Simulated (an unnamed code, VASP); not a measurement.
## MnS (Browneite) in two plane-wave programs

Aim: how closely do two programs agree when they are given the same cell, functional and k mesh? The cell is taken from a series of VASP runs on this material, whose earlier steps may have relaxed, scaled or displaced it; both programs get it as it stands.

Method: plane waves, with VASP 6.6.1 beside it; single point at PBEsol, DFT+U, in the unnamed code.

## 1. The structure

The structure is cubic, space group F-43m (No. 216). Conventional cell: a = 5.600 Å, b = 5.600 Å, c = 5.600 Å, α = 90.00°, β = 90.00°, γ = 90.00°. Mn has 4 S at 2.42 Å nearest. Nearest to S lie 4 Mn at 2.42 Å. Farther neighbours and most contacts between anions are not listed.

As a file:

```
Mn S
1.0
     0.00000    2.80000    2.80000
     2.80000    0.00000    2.80000
     5.60000    5.60000    0.00000
Mn S
2 2
Direct
  0.00000 0.00000 0.00000
  0.00000 0.00000 0.50000
  0.25000 0.25000 0.12500
  0.25000 0.25000 0.62500
```

## 2. VASP: single point, PBEsol, DFT+U

With cell and atoms fixed, the geometry can't cause a difference; cores, projectors, grids and the points listed under the comparison can.

Lines of VASP's logs that name or quote its potential files are left out.

File INCAR:

```
SYSTEM = MnS
PREC = Accurate
ENCUT = 400
EDIFF = 1E-06
NELM = 100
ISMEAR = 0
SIGMA = 0.05
LREAL = .FALSE.
ALGO = Normal
GGA = PS
NBANDS = 27
ISPIN = 2
MAGMOM = 4 -4 0 0
LDAU = .TRUE.
LDAUTYPE = 2
LDAUL = 2 -1
LDAUU = 4 0
LDAUJ = 0 0
LDAUPRINT = 1
LASPH = .TRUE.
LMAXMIX = 4
LORBIT = 11
LWAVE = .FALSE.
LCHARG = .FALSE.
KPAR = 4
ISIF = 2
```

File POSCAR:

```
MnS
1.0
    0.0000000000      2.8000000000      2.8000000000
    2.8000000000      0.0000000000      2.8000000000
    5.6000000000      5.6000000000      0.0000000000
Mn S
2 2
Direct
    0.0000000000      0.0000000000      0.0000000000
    0.0000000000      0.0000000000      0.5000000000
    0.2500000000      0.2500000000      0.1250000000
    0.2500000000      0.2500000000      0.6250000000
```

File KPOINTS:

```
Automatic mesh
0
Gamma
7 7 7
0 0 0
```

The projector-augmented-wave data sets are Mn_pv and S (PBE family, release 64).

Run with:

```console
$ mpirun -np 4 vasp_std
```

Numbers of over 12 decimals in the logs are rounded to 6 here.

What it wrote:

```text
[banner, memory and clock lines left out]
running    4 mpi-ranks, on    1 nodes
 distrk:  each k-point on    1 cores,    4 groups
 distr:  one band on    1 cores,    1 groups

 POSCAR found type information on POSCAR MnS
 POSCAR found :  2 types and       4 ions
|                                                                             |
|               ----> ADVICE to this user running VASP <----                  |
|                                                                             |
|     You enforced a specific xc type in the INCAR file but a different       |
|     [... a line on the potential file left out ...]
|     I HOPE YOU KNOW WHAT YOU ARE DOING!                                     |
|                                                                             |

 LDA part: xc-table for (Slater+PW92), standard interpolation
 POSCAR, INCAR and KPOINTS ok, starting setup
 FFT: planning ... GRIDC
 FFT: planning ... GRID_SOFT
 FFT: planning ... GRID
 WAVECAR not read
 entering main loop
       N       E                     dE             d eps       ncg     rms          rms(c)
DAV:   1     0.317187144097E+03    0.31719E+03   -0.18645E+04  5464   0.120E+03
DAV:   2    -0.130679757197E+01   -0.31849E+03   -0.30790E+03  4832   0.353E+02
DAV:   3    -0.258235887823E+02   -0.24517E+02   -0.24204E+02  5704   0.102E+02
DAV:   4    -0.264649774609E+02   -0.64139E+00   -0.63995E+00  5576   0.168E+01
DAV:   5    -0.264763247262E+02   -0.11347E-01   -0.11345E-01  5725   0.256E+00    0.148E+01
DAV:   6    -0.265528404904E+02   -0.76516E-01   -0.25025E+01  4960   0.482E+01    0.169E+01
DAV:   7    -0.273253040766E+02   -0.77246E+00   -0.31546E+00  5040   0.138E+01    0.949E+00
DAV:   8    -0.272948147333E+02    0.30489E-01   -0.30055E-01  5754   0.532E+00    0.521E+00
DAV:   9    -0.273015955942E+02   -0.67809E-02   -0.76436E-02  5249   0.244E+00    0.541E-01
DAV:  10    -0.273042910044E+02   -0.26954E-02   -0.18923E-02  5814   0.181E+00    0.385E-01
DAV:  11    -0.273048130568E+02   -0.52205E-03   -0.28480E-03  5231   0.286E-01    0.226E-01
DAV:  12    -0.273050869842E+02   -0.27393E-03   -0.34157E-04  5239   0.120E-01    0.108E-01
DAV:  13    -0.273051084966E+02   -0.21512E-04   -0.74169E-05  5617   0.756E-02    0.553E-02
DAV:  14    -0.273051231288E+02   -0.14632E-04   -0.95717E-06  5125   0.314E-02    0.212E-02
DAV:  15    -0.273051234614E+02   -0.33258E-06   -0.24004E-05  5606   0.230E-02    0.982E-03
DAV:  16    -0.273051248480E+02   -0.13867E-05   -0.14181E-06  3867   0.102E-02    0.622E-03
DAV:  17    -0.273051249128E+02   -0.64776E-07   -0.27334E-07  2700   0.394E-03
   1 F= -.27305125E+02 E0= -.27305125E+02  d E =-.173866E-25  mag=    -0.0000
```

OUTCAR, selected parts (step 2):

```text
ion  position               nearest neighbor table
   1  0.000  0.000  0.000-   3 2.42   4 2.42   3 2.42   3 2.42
   2  0.000  0.000  0.500-   3 2.42   4 2.42   4 2.42   4 2.42
   3  0.250  0.250  0.125-   1 2.42   1 2.42   1 2.42   2 2.42
   4  0.250  0.250  0.625-   2 2.42   2 2.42   1 2.42   2 2.42

  LATTYP: Found a trigonal (rhomboedric) cell.
 ALAT       =     6.8585712798
 COS(alpha) =     0.8333333333

 Subroutine GETGRP returns: Found  6 space group operations
 (whereof  6 operations were pure point group operations)

The static configuration has the point symmetry C_3v.

 Found     44 irreducible k-points:

   k-points           NKPTS =     44   k-points in BZ     NKDIM =     44   number of bands    NBANDS=     27

   dimension x,y,z NGX =    28 NGY =   28 NGZ =   54
   dimension x,y,z NGXF=    56 NGYF=   56 NGZF=  108

   ENCUT  =  400.0 eV  29.40 Ry    5.42 a.u.   6.46  6.46 12.91*2*pi/ulx,y,z

   NELECT =      38.0000    total number of electrons

 k-points in reciprocal lattice and weights: Automatic mesh
   0.00000000  0.00000000  0.00000000       0.003
   0.14285714  0.00000000  0.00000000       0.017
   0.28571429  0.00000000  0.00000000       0.017
   0.42857143  0.00000000  0.00000000       0.017
   0.14285714  0.14285714  0.00000000       0.017
   0.28571429  0.14285714  0.00000000       0.035
   0.42857143  0.14285714  0.00000000       0.035
  -0.42857143  0.14285714  0.00000000       0.035
  -0.28571429  0.14285714  0.00000000       0.035
[...]
0.00000000  0.00000000  0.42857143       0.006
   0.42857143  0.00000000  0.42857143       0.017

atom =   1  type =  1  l = 2

 onsite density matrix

spin component  1

  0.9341  0.0016  0.0004  0.0016  0.0000
  0.0016  0.9341  0.0002 -0.0016 -0.0004
  0.0004  0.0002  0.9308  0.0002 -0.0000
  0.0016 -0.0016  0.0002  0.9341  0.0004
  0.0000 -0.0004 -0.0000  0.0004  0.9308

spin component  2

  0.0672 -0.0028 -0.0009 -0.0028 -0.0000
 -0.0028  0.0672 -0.0005  0.0028  0.0008
 -0.0009 -0.0005  0.0205 -0.0005  0.0000
 -0.0028  0.0028 -0.0005  0.0672 -0.0008
 -0.0000  0.0008  0.0000 -0.0008  0.0205

 occupancies and eigenvectors

  o =  0.0205  v =  0.0000  0.0000  0.0000  0.0000  0.0000  0.0206  0.0109  0.9990  0.0096 -0.0365      0.0000  0.0000  0.0000  0.0000  0.0000  0.0000  0.0000  0.0000  0.0000  0.0000
  o =  0.0205  v =  0.0000  0.0000  0.0000  0.0000  0.0000  0.0008 -0.0175  0.0365  0.0182  0.9990      0.0000  0.0000  0.0000  0.0000  0.0000  0.0000  0.0000  0.0000  0.0000  0.0000
  o =  0.0644  v =  0.0000  0.0000  0.0000  0.0000  0.0000  0.5242  0.8039 -0.0162 -0.2798  0.0193      0.0000  0.0000  0.0000  0.0000  0.0000  0.0000  0.0000  0.0000  0.0000  0.0000
  o =  0.0644  v =  0.0000  0.0000  0.0000  0.0000  0.0000 -0.6257  0.1411  0.0193 -0.7668  0.0162      0.0000  0.0000  0.0000  0.0000  0.0000  0.0000  0.0000  0.0000  0.0000  0.0000
  o =  0.0728  v =  0.0000  0.0000  0.0000  0.0000  0.0000  0.5774 -0.5774 -0.0000 -0.5774  0.0000      0.0000  0.0000  0.0000  0.0000  0.0000  0.0000  0.0000  0.0000  0.0000  0.0000
  o =  0.9307  v =  0.0658 -0.0118 -0.7826  0.0776 -0.6140  0.0000  0.0000  0.0000  0.0000  0.0000      0.0000  0.0000  0.0000  0.0000  0.0000  0.0000  0.0000  0.0000  0.0000  0.0000
[...]
-0.0000  0.0008  0.0000 -0.0008  0.0205

spin component  2

  0.9341  0.0016  0.0004  0.0016  0.0000
  0.0016  0.9341  0.0002 -0.0016 -0.0004
  0.0004  0.0002  0.9308  0.0002  0.0000
  0.0016 -0.0016  0.0002  0.9341  0.0004
  0.0000 -0.0004  0.0000  0.0004  0.9308

 occupancies and eigenvectors

  o =  0.0205  v = -0.0101 -0.0206 -0.4913  0.0105  0.8706  0.0000  0.0000  0.0000  0.0000  0.0000      0.0000  0.0000  0.0000  0.0000  0.0000  0.0000  0.0000  0.0000  0.0000  0.0000
  o =  0.0205  v = -0.0179 -0.0002 -0.8706 -0.0177 -0.4913  0.0000  0.0000  0.0000  0.0000  0.0000      0.0000  0.0000  0.0000  0.0000  0.0000  0.0000  0.0000  0.0000  0.0000  0.0000
  o =  0.0644  v =  0.5699 -0.2212 -0.0176  0.7910 -0.0181  0.0000  0.0000  0.0000  0.0000  0.0000      0.0000  0.0000  0.0000  0.0000  0.0000  0.0000  0.0000  0.0000  0.0000  0.0000
  o =  0.0644  v =  0.5844  0.7857 -0.0181 -0.2013  0.0176  0.0000  0.0000  0.0000  0.0000  0.0000      0.0000  0.0000  0.0000  0.0000  0.0000  0.0000  0.0000  0.0000  0.0000  0.0000
  o =  0.0728  v =  0.5774 -0.5774 -0.0000 -0.5774 -0.0000  0.0000  0.0000  0.0000  0.0000  0.0000      0.0000  0.0000  0.0000  0.0000  0.0000  0.0000  0.0000  0.0000  0.0000  0.0000
  o =  0.9307  v =  0.0000  0.0000  0.0000  0.0000  0.0000  0.0835  0.0449 -0.9938  0.0386  0.0431      0.0000  0.0000  0.0000  0.0000  0.0000  0.0000  0.0000  0.0000  0.0000  0.0000
  o =  0.9307  v =  0.0000  0.0000  0.0000  0.0000  0.0000 -0.0036  0.0705  0.0431 -0.0741  0.9938      0.0000  0.0000  0.0000  0.0000  0.0000  0.0000  0.0000  0.0000  0.0000  0.0000
  o =  0.9309  v =  0.0000  0.0000  0.0000  0.0000  0.0000  0.5774 -0.5774  0.0000 -0.5774 -0.0000      0.0000  0.0000  0.0000  0.0000  0.0000  0.0000  0.0000  0.0000  0.0000  0.0000
  o =  0.9357  v =  0.0000  0.0000  0.0000  0.0000  0.0000  0.8090  0.3424  0.1020  0.4667  0.0090      0.0000  0.0000  0.0000  0.0000  0.0000  0.0000  0.0000  0.0000  0.0000  0.0000
  o =  0.9357  v =  0.0000  0.0000  0.0000  0.0000  0.0000 -0.0718 -0.7365 -0.0090  0.6648  0.1020      0.0000  0.0000  0.0000  0.0000  0.0000  0.0000  0.0000  0.0000  0.0000  0.0000

 average (electrostatic) potential at core
       1 -70.5554       2 -70.5554       3 -87.0813       4 -87.0813

 E-fermi :   3.9175

 spin component 1
 k-point     1 :       0.0000    0.0000    0.0000
  band No.  band energies     occupation
    ...
     15       1.6322      1.00000
     16       1.6322      1.00000
     17       2.8554      1.00000
     18       3.5578      1.00000
     19       3.5578      1.00000
     20       5.6904      0.00000
     21       6.9127      0.00000
     22       6.9127      0.00000
     23       7.3920      0.00000
     24       8.2941      0.00000
    ...

 k-point     2 :       0.1429    0.0000    0.0000
  band No.  band energies     occupation
    ...
     15       1.2536      1.00000
     16       1.5872      1.00000
     17       2.5162      1.00000
     18       2.9550      1.00000
     19       3.3369      1.00000
     20       6.4757      0.00000
     21       6.7868      0.00000
     22       6.9026      0.00000
     23       7.3747      0.00000
     24       8.1091      0.00000
    ...

 k-point     3 :       0.2857    0.0000    0.0000
  band No.  band energies     occupation
    ...
     15       0.5523      1.00000
     16       1.4591      1.00000
     17       1.5169      1.00000
     18       2.6293      1.00000
     19       2.9004      1.00000
     20       6.2581      0.00000
     21       6.8921      0.00000
     22       6.9402      0.00000
     23       7.5066      0.00000
     24       7.7473      0.00000
    ...

 k-point     4 :       0.4286    0.0000    0.0000
  band No.  band energies     occupation
    ...
     15       0.3031      1.00000
     16       1.3091      1.00000
     17       1.3620      1.00000
     18       2.4506      1.00000
     19       2.5993      1.00000
     20       5.8121      0.00000
     21       6.5853      0.00000
     22       7.0330      0.00000
     23       7.1044      0.00000
     24       7.6169      0.00000
    ...

 k-point     5 :       0.1429    0.1429    0.0000
  band No.  band energies     occupation
    ...
     15       1.2260      1.00000
     16       1.5991      1.00000
     17       2.4610      1.00000
     18       2.8974      1.00000
     19       3.3068      1.00000
     20       6.6287      0.00000
     21       6.7744      0.00000
     22       6.9699      0.00000
     23       7.4857      0.00000
     24       8.1086      0.00000
    ...

 k-point     6 :       0.2857    0.1429    0.0000
  band No.  band energies     occupation
    ...
     15       0.7754      1.00000
     16       1.3966      1.00000
     17       1.9529      1.00000
     18       2.4979      1.00000
     19       2.8751      1.00000
     20       6.4264      0.00000
     21       6.7888      0.00000
     22       7.2024      0.00000
     23       7.5704      0.00000
     24       7.7871      0.00000
    ...

  Total        0.2190596      0.2190596      0.2190596     -0.3515595      0.3515595      0.3515595
  in kB        3.9970420      3.9970420      3.9970420     -6.4146845      6.4146845      6.4146845
  external PRESSURE =       3.9970420 kB  Pullay stress =       0.0000000 kB

  energy-cutoff  :      400.00
  volume of cell :       87.81
      direct lattice vectors                 reciprocal lattice vectors
     0.000000000  2.800000000  2.800000000    -0.178571429  0.178571429  0.178571429
     2.800000000  0.000000000  2.800000000     0.178571429 -0.178571429  0.178571429
     5.600000000  5.600000000  0.000000000     0.089285714  0.089285714 -0.089285714

 POSITION                                       TOTAL-FORCE (eV/Angst)
 -----------------------------------------------------------------------------------
      0.00000      0.00000      0.00000        -0.068967     -0.068967      0.068967
      2.80000      2.80000      0.00000        -0.068967     -0.068967      0.068967
      1.40000      1.40000      1.40000         0.068967      0.068967     -0.068967
      4.20000      4.20000      1.40000         0.068967      0.068967     -0.068967
 -----------------------------------------------------------------------------------
    total drift:                                0.000060      0.000060     -0.000089

  FREE ENERGIE OF THE ION-ELECTRON SYSTEM (eV)
  ---------------------------------------------------
  free  energy   TOTEN  =       -27.3051249128 eV

  energy  without entropy=      -27.3051249128  energy(sigma->0) =      -27.30512491

 total charge
# of ion       s       p       d       tot
------------------------------------------
    1        0.267   6.219   4.887  11.373
    2        0.267   6.219   4.887  11.373
    3        1.307   2.456   0.000   3.762
    4        1.307   2.456   0.000   3.762
--------------------------------------------------
tot          3.147  17.349   9.775  30.271

 magnetization (x)
# of ion       s       p       d       tot
------------------------------------------
    1        0.035   0.050   4.412   4.497
    2       -0.035  -0.050  -4.412  -4.497
    3        0.002   0.008   0.000   0.010
    4       -0.002  -0.008   0.000  -0.010
--------------------------------------------------
tot          0.000   0.000   0.000   0.000

[... 1 further part left out ...]
```

The magnetic state follows from one typed start and may not be the lowest.

[end of part 1 of 3]

[Lines on the potential files, build, host, timing and source positions are cut from VASP's logs without a mark.]

[Logs are printed without paths, hosts, clocks, repeated set-up lines and the standing remarks that a program may print on its own settings, such as how far it seeks lower states.]

[Hosts, paths, dates, database ids (printed as entryN), source tags and the programs' standing remarks are cut or masked in the printed files.]
